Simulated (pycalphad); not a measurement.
# Freezing of Al-Zn-Sn alloys with rising Zn

Computed with pycalphad from the COST 507 light-alloy database (1999), at 1 atm. The database dates from 1999; later assessments differ in places, in temperatures and in the compounds included. Phase fractions are per mole of atoms.

Scheil-Gulliver runs (no diffusion in the solid, steps of 2 K) beside full equilibrium.

| alloy | liquidus (°C) | Scheil, half solid (°C) | Scheil, 80 % solid (°C) | Scheil, invariant end (°C) | liquid left at that end | equilibrium solidus (°C) |
|---|---|---|---|---|---|---|
| Al-2.91Zn-4.86Sn (at.%) | 624 | 603 | 568 | 197 | 0.06 | 210 |
| Al-5.82Zn-4.86Sn (at.%) | 615 | 590 | 544 | 197 | 0.06 | 197 |
| Al-8.73Zn-4.86Sn (at.%) | 606 | 577 | 518 | 197 | 0.06 | 197 |
| Al-11.64Zn-4.86Sn (at.%) | ___ | ___ | ___ | 197 | 0.06 | 197 |
| Al-23.28Zn-4.86Sn (at.%) | 566 | 518 | 321 | 197 | 0.06 | 198 |

Problem. Complete the blanks.

Solution. 
- Al-11.64Zn-4.86Sn (at.%), liquidus (°C): 597
- Al-11.64Zn-4.86Sn (at.%), Scheil, half solid (°C): 566
- Al-11.64Zn-4.86Sn (at.%), Scheil, 80 % solid (°C): 486
